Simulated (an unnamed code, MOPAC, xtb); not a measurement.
Diatomic CoH+, multiplicity 4 (lowest of 2S+1 = 2, 4, 6 at CCSD(T)/def2-TZVPP on PBE0 minima; our sources give no spin for the ground state, which may be another). No spin–orbit coupling. Co is treated without relativity.

The constants come from a fifth-degree fit in 1/R (seven points, main isotopes). In def2 and cc sets the state is the lowest found near the PBE0 minimum, followed along R.

The values were computed with the unnamed code (Gaussian orbitals); MOPAC for PM7 (differences of heats of formation); xtb for the GFN methods.  The GFN methods have no spin term and hold the electronic entropy of 300 K.

```
level                                r_e (Å)  ω_e (cm⁻¹)  ω_e x_e (cm⁻¹)  α_e (cm⁻¹)
-----------------------------------  -------  ----------  --------------  ----------
PM7                                    1.568        2505              29       0.095
GFN1-xTB                               1.590        1268              37        0.46
SVWN5/def2-TZVPP                       1.507        1879              34        0.22
PBE/def2-TZVPP                         1.522        1862              34        0.21
r2SCAN/def2-TZVPP                      1.509        1953              32        0.20
B97M-V/def2-TZVPP                      1.526        1900              32        0.20
B3LYP/def2-TZVPP                       1.521        1922              30        0.19
PBE0/def2-TZVPP                        1.519        1943              28        0.18
BHLYP/def2-TZVPP                       1.539        1929              28        0.17
CAM-B3LYP/def2-TZVPP                   1.513        1974              28        0.18
wB97X-V/def2-TZVPP                     1.516        1985              28        0.17
wB97M-V/def2-TZVPP                     1.518        1982              28        0.17
B2PLYP/def2-TZVPP                      1.502        1993              26        0.18
CCSD/def2-TZVPP                        1.513        1979              27        0.18
CCSD/def2-QZVPP                        1.508        2059              33        0.17
CCSD(T)/def2-TZVPP                     1.512        1960              28        0.19
CCSD(T)/def2-QZVPP                     1.507        2045              34        0.17
CCSD(T)/CBS(def2-TZVPP, def2-QZVPP)    1.503        2102              39        0.16
```

Correlated levels freeze the inner cores; with def2 sets outer-core shells near the valence are correlated too. CBS: X⁻³ extrapolation of the correlation energy, Hartree–Fock from the larger set. The state that PM7 reach isn't checked; PM7 holds dispersion and hydrogen-bond terms.

The unnamed code is a quantum-chemistry and plane-wave program.
